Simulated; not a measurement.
Output of an unnamed-code run (abridged):

```
WARN basis.ecutwfc = 420 eV, the default
WARN dft: RAYON_NUM_THREADS=1 ignored (pool sized by the plan → 1); use --threads N
Pseudopotentials: kind: paw
Pseudopotential: La, paw, valence charge 11
Pseudopotential: Fe, paw, valence charge 16
Pseudopotential: As, paw, valence charge 15
Pseudopotential: N, paw, valence charge 5
Crystal: 10 atoms, lattice volume = 149.527 Å³
Basis set: ecut = 420 eV, 2935 PW (Γ), exchange–correlation on 80×80×96 points (8 copies of the dense FFT grid, shifted against one another)
Bands: 86, of which v1, the nominal top of the filled ones, is band 63 counted from 1 (62 counted from 0)
Symmetry: 8 space group operations
Space group: Cmcm (ITA 63), of the structure as read, at distance tolerance 5.3e-5 Å
Magnetic group: BNS 63.457 (UNI 555), of the structure as read, at distance tolerance 5.3e-5 Å
k-points: 26 of 108
PAW frozen core: La, regenerated for the run's functional, and the local potential with it
PAW frozen core: Fe, regenerated for the run's functional, and the local potential with it
PAW frozen core: As, regenerated for the run's functional, and the local potential with it
PAW frozen core: N, regenerated for the run's functional, and the local potential with it
Initial density: superposition of atomic densities (chi_scale 0.1, normalization cell, long waves kept (reshape's long-wave potential 0.00 eV rms))
Starting moments: Σ|m| = 16 μB on 4 of 10 sites
Initial wavefunctions: pseudopotential atomic-orbital guess
Eigensolver: davidson
Functional: x = pbesol(κ = 0.804, μ = 0.12345679012345678), c = pbesol(β = 0.046)
SCF iter   1: F=—  HF=-40511.661179 eV  |F-HF|=—  |Δ(HF+E_count)|=         —  Δρ=1.21e-1 (↑1.21e-1 ↓3.59e-2)  dr2=2.08e1  dr2_m=7.07e0  M=10.111 μB ∫|m|=11.223 μB  β_m=0.30  ethr=3.10e-3  ⟨swp⟩=5.9  Hψ=14979  notcnv=0
Mixer restart at iter 1: flushing history
all-band conjugate gradients solve this SCF's bands
preconditioner: auto → Kerker (q_TF=auto, 2.652 Å⁻¹)
spin=Collinear: Kerker preconditioning applied to the charge; magnetization (m = ρ↑ − ρ↓) channel mixes plain (no charge-response kernel on spin).
SCF iter   2: F=—  HF=-40505.913210 eV  |F-HF|=—  |Δ(HF+E_count)|=    5.75e0  Δρ=5.11e-2 (↑5.11e-2 ↓4.28e-2)  dr2=1.92e0  dr2_m=2.82e0  M=10.417 μB ∫|m|=11.213 μB  β_m=0.40  ethr=3.10e-3  ⟨swp⟩=3.2  Hψ=7665  notcnv=0  defer=658
   [... lines left out ...]
SCF iter  20: F=—  HF=-40508.392156 eV  |F-HF|=—  |Δ(HF+E_count)|=   3.94e-7  S|Δr|=    0.00e0  Δρ=1.03e-5 (↑4.68e-6 ↓1.03e-5)  dr2=2.04e-7  dr2_m=2.80e-8  M=7.749 μB ∫|m|=8.514 μB  β_m=0.85  ethr=7.43e-10  ⟨swp⟩=2.0  Hψ=5325  notcnv=0  defer=702
iter 21 met the thresholds in force, and the SCF goes on: an eigenvalue changes by 0.60 meV, over its tolerance of 0.50 meV (output.eigenvalues, Limitations)
SCF iter  21: F=-40508.392156 eV  HF=-40508.392156 eV  |F-HF|=3.51e-8  |Δ(HF+E_count)|=   1.31e-8  S|Δr|=    0.00e0  Δρ=3.89e-6 (↑2.26e-6 ↓3.89e-6)  dr2=4.35e-8  dr2_m=2.24e-9  M=7.750 μB ∫|m|=8.514 μB  β_m=0.93  ethr=7.94e-11  ⟨swp⟩=11.7  Hψ=20974  notcnv=0
SCF iter  22: F=-40508.392156 eV  HF=-40508.392156 eV  |F-HF|=1.40e-8  |Δ(HF+E_count)|=  6.98e-10  S|Δr|=    0.00e0  Δρ=2.04e-6 (↑1.32e-6 ↓2.04e-6)  dr2=1.40e-8  dr2_m=3.68e-10  M=7.750 μB ∫|m|=8.514 μB  ethr=3.45e-11  ⟨swp⟩=2.0  Hψ=11734  notcnv=0
SCF 1 converged in 22 iterations: F = -40508.392156 eV  dr2 = 1.40e-8
WARN: an SCF from antiferromagnetic starting moments (0.00, 0.00, -4.00, -4.00, 4.00, 4.00, 0.00, 0.00, 0.00, 0.00 Bohr magnetons, atom by atom) was not made, …
Stability not checked (fill_not_monotonic)
SCF converged after 22 iterations
an eigenvalue changed by more than its tolerance at an iteration that met the thresholds in force, so the SCF went on 1 time …
Magnetization: 7.7496 μB (66.8748 up, 59.1252 down)
Absolute magnetization: 8.5212 μB (∫|ρ↑−ρ↓|, with the PAW one-centre terms)
Spin contamination: 0.2403 ħ² per cell (⟨S²⟩ above its minimum at these occupations)
Per-site moments (μB) at R_I (Å): [(0.0016649172963129693, 1.087669407883982), (0.0016649172963124547, 1.0876694078839821), (1.7261688724765718, 0.7897387219644122), (1.7261688724765714, 0.7897387219644121), (1.7261688724765727, 0.7897387219644121), [...]
Free energy (F): -40508.392156 eV
Harris-Foulkes:  -40508.392156 eV  (|F-HF|=1.40e-8)
Internal energy: -40508.390833 eV  (E = F + TS)
E sigma→0 (E₀):  -40508.391825 eV
Entropy (-TS):   -0.001324 eV (-0.132 meV/atom)
Fermi energy:    15.228537 eV
   [... lines left out ...]
Step filling:    the computed levels leave a gap of 0.0029 eV = 0.0 smearing widths
   [... lines left out ...]
  max |Σ_I F_I| component: 6.94e-18 eV/Å
--- Stress (GPa, compression-positive) ---
       -6.717653       0.000000       0.000000
        0.000000      -7.790791       0.000000
        0.000000       0.000000      -6.677619
  P = ⅓ Tr σ = -7.0620 GPa (-70.620 kbar)
  The stress holds the Pulay correction. Without it, at fixed plane waves, as pw.x and ABINIT print it: P = -7.2251 GPa
--- Band table (eV; the first three rows and the last of 52) ---
  k-point 0 ↑: bands = ["-72.5518", "-72.5480", "-72.5427", "-72.5389", "-38.9096", "-38.9033", "-38.8872", "-38.8783", "-38.6995", "-38.6953", "-38.6944", "-38.6803", "-38.6570", "-38.6537", "-38.6527", "-38.6416", "-20.6148", "-20.6146", [...]
  k-point 1 ↑: bands = ["-72.5511", "-72.5493", "-72.5414", "-72.5396", "-38.9084", "-38.9053", "-38.8845", "-38.8802", "-38.6985", "-38.6964", "-38.6913", "-38.6845", "-38.6558", "-38.6537", "-38.6500", "-38.6441", "-20.6147", "-20.6146", [...]
  k-point 2 ↑: bands = ["-72.5512", "-72.5473", "-72.5433", "-72.5395", "-38.9083", "-38.9019", "-38.8888", "-38.8803", "-38.7016", "-38.6956", "-38.6939", "-38.6766", "-38.6625", "-38.6579", "-38.6461", "-38.6410", "-20.6145", "-20.6143", [...]
  k-point 25 ↓: bands = ["-70.4066", "-70.4047", "-70.3961", "-70.3942", "-36.7181", "-36.7144", "-36.6825", "-36.6803", "-36.6732", "-36.6675", "-36.6342", "-36.6304", "-36.6296", "-36.6280", "-36.5830", "-36.5806", "-20.6218", "-20.6217", [...]
```

The structure:

```xyz
10
Lattice="1.8945 -5.5482 0.0000 1.8945 5.5482 0.0000 0.0000 0.0000 7.1129" Properties=species:S:1:pos:R:3 pbc="T T T"
La     1.8945    -0.4487     5.3347
La     1.8945     0.4487     1.7782
Fe     1.8945    -3.6748     6.7182
Fe     1.8945     3.6748     0.3947
Fe     1.8945     3.6748     3.1617
Fe     1.8945    -3.6748     3.9511
As     1.8945     2.5812     5.3347
As     1.8945    -2.5812     1.7782
N      0.0000     0.0000     0.0000
N      0.0000     0.0000     3.5564
```
Moments meant for the start (each program seeds them in its own way; μB, in the order of the atoms La La Fe Fe Fe Fe As As N N): 0.0 0.0 4.0 4.0 4.0 4.0 0.0 0.0 0.0 0.0.

What input produced this log?

Other spellings and defaults could give the same log, and not every line can be read from it. The input that was run (DFT, PBEsol, plane waves, default PAW files made with PBE):

Input for the unnamed code:
```yaml
crystal:
  lattice:
    - [1.894505, -5.548160, 0.000000]
    - [1.894505, 5.548160, 0.000000]
    - [0.000000, 0.000000, 7.112880]
  atoms:
    - { symbol: La, position: [0.540440, 0.459560, 0.750000] }
    - { symbol: La, position: [0.459560, 0.540440, 0.250000] }
    - { symbol: Fe, position: [0.831170, 0.168830, 0.944510], spin: 4.0 }
    - { symbol: Fe, position: [0.168830, 0.831170, 0.055490], spin: 4.0 }
    - { symbol: Fe, position: [0.168830, 0.831170, 0.444510], spin: 4.0 }
    - { symbol: Fe, position: [0.831170, 0.168830, 0.555490], spin: 4.0 }
    - { symbol: As, position: [0.267380, 0.732620, 0.750000] }
    - { symbol: As, position: [0.732620, 0.267380, 0.250000] }
    - { symbol: N, position: [0.000000, 0.000000, 0.000000] }
    - { symbol: N, position: [0.000000, 0.000000, 0.500000] }
kpoints:
  mp_grid: { grid: [6, 6, 3] }
hamiltonian:
  xc: pbesol
  pseudopotentials: { kind: paw }
magnetization:
  spin_polarized: true
scf:
  occupations: { method: methfessel_paxton, width: 0.0073 Ry }
output:
  forces: true
  eigenvalues: true
  stress: true
```

The starting cell comes from a database of computed structures (which also holds hypothetical and non-ambient phases and stackings), without a prior relaxation at this level. The magnetic order is the one reached from the typed start; others were not searched systematically. The program warned that, by what it read of turns of the moments, another magnetic order lies lower. With a pressure of about -7 GPa the cell is away from its equilibrium volume at this level. The unnamed code's pressure includes its estimate of the finite-basis (Pulay) stress.

The unnamed code is a program for electronic structure.
